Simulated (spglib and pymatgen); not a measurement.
Space group I422 (No. 97); a = 6.590 Å, b = 6.590 Å, c = 5.208 Å, α = 90.00°, β = 90.00°, γ = 90.00°

| atom | site | symmetry | x | y | z |
|---|---|---|---|---|---|
| Zr | 8j | ..2 | 0.1612 | 0.3388 | 0.2500 |
| Cu | 2b | 422 | 0.0000 | 0.0000 | 0.5000 |
| Ni | 2a | 422 | 0.0000 | 0.0000 | 0.0000 |

Task: List the strongest reflections for Cu Kα radiation (λ = 1.54184 Å).

Result: Simulated powder pattern, Cu Kα, λ = 1.54184 Å (kinematic, ideal powder, no thermal factors, no anomalous dispersion; the 30 strongest lines at most, above 1 %, up to 2θ = 90°):

```json
[
 {"2θ (°)": "19.04", "d (Å)": "4.660", "I/Imax (%)": "1.4", "hkl": "(110)"},
 {"2θ (°)": "34.44", "d (Å)": "2.604", "I/Imax (%)": "9.1", "hkl": "(002)"},
 {"2θ (°)": "34.98", "d (Å)": "2.565", "I/Imax (%)": "100", "hkl": "(211)"},
 {"2θ (°)": "38.64", "d (Å)": "2.330", "I/Imax (%)": "10", "hkl": "(220)"},
 {"2θ (°)": "39.65", "d (Å)": "2.273", "I/Imax (%)": "25", "hkl": "(112)"},
 {"2θ (°)": "43.42", "d (Å)": "2.084", "I/Imax (%)": "37", "hkl": "(310)"},
 {"2θ (°)": "44.34", "d (Å)": "2.043", "I/Imax (%)": "28", "hkl": "(202)"},
 {"2θ (°)": "56.56", "d (Å)": "1.627", "I/Imax (%)": "1.2", "hkl": "(312)"},
 {"2θ (°)": "59.51", "d (Å)": "1.553", "I/Imax (%)": "3.7", "hkl": "(330)"},
 {"2θ (°)": "60.60", "d (Å)": "1.528", "I/Imax (%)": "15", "hkl": "(411)"},
 {"2θ (°)": "62.05", "d (Å)": "1.496", "I/Imax (%)": "18", "hkl": "(213)"},
 {"2θ (°)": "63.09", "d (Å)": "1.474", "I/Imax (%)": "5.8", "hkl": "(420)"},
 {"2θ (°)": "67.24", "d (Å)": "1.392", "I/Imax (%)": "11", "hkl": "(402)"},
 {"2θ (°)": "70.61", "d (Å)": "1.334", "I/Imax (%)": "19", "hkl": "(332)"},
 {"2θ (°)": "72.62", "d (Å)": "1.302", "I/Imax (%)": "4.5", "hkl": "(004)"},
 {"2θ (°)": "80.65", "d (Å)": "1.191", "I/Imax (%)": "11", "hkl": "(521)"},
 {"2θ (°)": "81.94", "d (Å)": "1.176", "I/Imax (%)": "6.5", "hkl": "(413)"},
 {"2θ (°)": "82.86", "d (Å)": "1.165", "I/Imax (%)": "1.8", "hkl": "(440)"},
 {"2θ (°)": "83.51", "d (Å)": "1.158", "I/Imax (%)": "3.7", "hkl": "(512)"},
 {"2θ (°)": "85.42", "d (Å)": "1.137", "I/Imax (%)": "1.8", "hkl": "(224)"},
 {"2θ (°)": "86.02", "d (Å)": "1.130", "I/Imax (%)": "3.0", "hkl": "(530)"},
 {"2θ (°)": "88.56", "d (Å)": "1.104", "I/Imax (%)": "9.1", "hkl": "(314)"},
 {"2θ (°)": "89.16", "d (Å)": "1.098", "I/Imax (%)": "5.2", "hkl": "(600)"}
]
```

The structure is the DFT-relaxed one (GGA, GGA+U or r2SCAN) of Materials Project entry mp-1215371. Worked out with spglib and pymatgen to 0.01 Å.
